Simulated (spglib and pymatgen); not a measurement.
## NdCrO3 in Pnma

```cif
data_Cr4Nd4O12
_chemical_formula_sum 'Nd4 Cr4 O12'
_space_group_name_H-M_alt 'Pnma'
_space_group_IT_number 62
_space_group_name_Hall '-P 2ac 2n'
_cell_length_a 5.53422
_cell_length_b 7.71472
_cell_length_c 5.42096
_cell_angle_alpha 90.000
_cell_angle_beta 90.000
_cell_angle_gamma 90.000
loop_
_atom_site_label
_atom_site_type_symbol
_atom_site_symmetry_multiplicity
_atom_site_Wyckoff_symbol
_atom_site_fract_x
_atom_site_fract_y
_atom_site_fract_z
_atom_site_occupancy
Nd1 Nd 4 c 0.45147 0.25000 0.01122 1
Cr1 Cr 4 a 0.00000 0.00000 0.00000 1
O1 O 8 d 0.20908 0.04435 0.29166 1
O2 O 4 c 0.02003 0.25000 0.91674 1
```

Q: Decompose the zone-centre vibrations into irreducible representations and say which are IR or Raman active.

A: Point group mmm, 20 atoms in the primitive cell, 60 modes. Γ = 7Ag + 5B1g + 7B2g + 5B3g + 8Au + 10B1u + 8B2u + 10B3u. Acoustic: B1u + B2u + B3u. IR active: 9B1u + 7B2u + 9B3u. Raman active: 7Ag + 5B1g + 7B2g + 5B3g. Silent: 8Au. (Labels as in phonopy's character tables, standard setting.)

Structure: Materials Project mp-19269, relaxed with DFT. Analysis: spglib and pymatgen, 0.01 Å.
